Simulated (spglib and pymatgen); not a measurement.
# Sm(MnSi)2: one structure

```yaml
crystal:
  lattice:
    - [-1.96310, 1.96310, 5.29957]
    - [1.96310, -1.96310, 5.29957]
    - [1.96310, 1.96310, -5.29957]
  atoms:
    - { symbol: Sm, position: [0.00000, 0.00000, 0.00000] }
    - { symbol: Mn, position: [0.25000, 0.75000, 0.50000] }
    - { symbol: Mn, position: [0.75000, 0.25000, 0.50000] }
    - { symbol: Si, position: [0.61920, 0.61920, 0.00000] }
    - { symbol: Si, position: [0.38080, 0.38080, 0.00000] }
```

**Question.** Convert this structure to an XYZ file.

**Answer.** 
```xyz
5
Lattice="-1.9631 1.9631 5.2996 1.9631 -1.9631 5.2996 1.9631 1.9631 -5.2996" Properties=species:S:1:pos:R:3 pbc="T T T"
Sm     0.0000     0.0000     0.0000
Mn     1.9631     0.0000     2.6498
Mn     0.0000     1.9631     2.6498
Si     0.0000     0.0000     6.5630
Si     0.0000     0.0000     4.0362
```

The structure is the DFT-relaxed one (GGA, GGA+U or r2SCAN) of Materials Project entry mp-13473. (spglib and pymatgen; tolerance 0.01 Å.)
